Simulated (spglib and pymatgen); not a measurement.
## PtF$_{4}$ structure problem

This cell was written in a non-standard basis with a shifted origin.

```yaml
crystal:
  lattice:
    - [8.81914, -2.01731, 2.14967]
    - [10.34827, -0.91636, -3.09048]
    - [-3.62750, 3.62489, -1.82817]
  atoms:
    - { symbol: F, position: [0.87881, 0.77167, 0.52964] }
    - { symbol: F, position: [0.14295, 0.43535, 0.86596] }
    - { symbol: F, position: [0.38431, 0.77565, 0.54590] }
    - { symbol: F, position: [0.15073, 0.93137, 0.89018] }
    - { symbol: F, position: [0.65769, 0.43137, 0.89018] }
    - { symbol: F, position: [0.63329, 0.93535, 0.86596] }
    - { symbol: F, position: [0.39127, 0.27565, 0.54590] }
    - { symbol: F, position: [0.88847, 0.27167, 0.52964] }
    - { symbol: Pt, position: [0.03344, 0.10351, 0.24292] }
    - { symbol: Pt, position: [0.78344, 0.60351, 0.24292] }
```

Problem. Reduce this cell to its standard setting and name the space group.

Solution. Orthorhombic, point group mm2, Pearson symbol oF40; the primitive cell holds 10 atoms. Sites, in one of the equivalent choices of origin:

Space group Fdd2 (No. 43); a = 9.2988 Å, b = 9.5887 Å, c = 5.6653 Å, α = β = γ = 90.00°

| atom | site | symmetry | x | y | z |
|---|---|---|---|---|---|
| Pt | 8a | ..2 | 0.0000 | 0.0000 | 0.2556 |
| F | 16b | 1 | 0.1202 | 0.0841 | 0.0282 |
| F | 16b | 1 | 0.1215 | 0.0861 | 0.5180 |

Coordinates from mp-8943 of the Materials Project (computed, not measured). Worked out with spglib and pymatgen to 0.01 Å.
